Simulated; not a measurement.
H2Al, doublet, geometry from GFN2-xTB (such geometries of metal compounds can be far from the true shape) (the spin is typed, not shown lowest); CASSCF(3,3)/cc-pVDZ.

The input:
Input for the program:
```yaml
crystal:
  periodic: [false, false, false]
  atoms:
    - {symbol: Al, position_ang: [0.08678662, 0.02097042, 0.06875114]}
    - {symbol: H, position_ang: [-0.29250826, -1.44193017, -0.39149729]}
    - {symbol: H, position_ang: [-0.83571780, 1.16931473, -0.50226752]}
basis:
  gaussian:
    orbitals: cc-pVDZ
hamiltonian:
  xc: hf
correlation: {active_space: {window: {electrons: 3, orbitals: 3}}}
magnetization: {spin_polarized: false, initial_magnetization: 1}
```

Question: What does the program print? Leave out banner, timings and long lists.

Answer: 
```
Functional definition: HF
266 factors; integrals over basis functions are off by at most 1.1e-3 eV
mean field evaluation 1: about -6612.4486 eV, gradient 6.8e0 eV
mean field evaluation 2: about -6612.4498 eV, gradient 6.8e0 eV
mean field evaluation 4: about -6613.0344 eV, gradient 3.3e-1 eV
mean field evaluation 8: about -6613.0367 eV, gradient 1.7e-4 eV
mean field -6613.03667502 eV, -243.0246153297 hartree, gradient 2.1e-6 eV, S^2 0.750000; 0 other end points of the search recorded, 0 dependent functions left out
reference -6613.03667502 eV, -243.0246153297 hartree; 8, 7 occupied and 20, 21 virtual orbitals, 266 factors
state -6613.41034806 eV, -243.0383475606 hartree
Total energy: -6613.41034806 eV, -243.0383475606 hartree
```
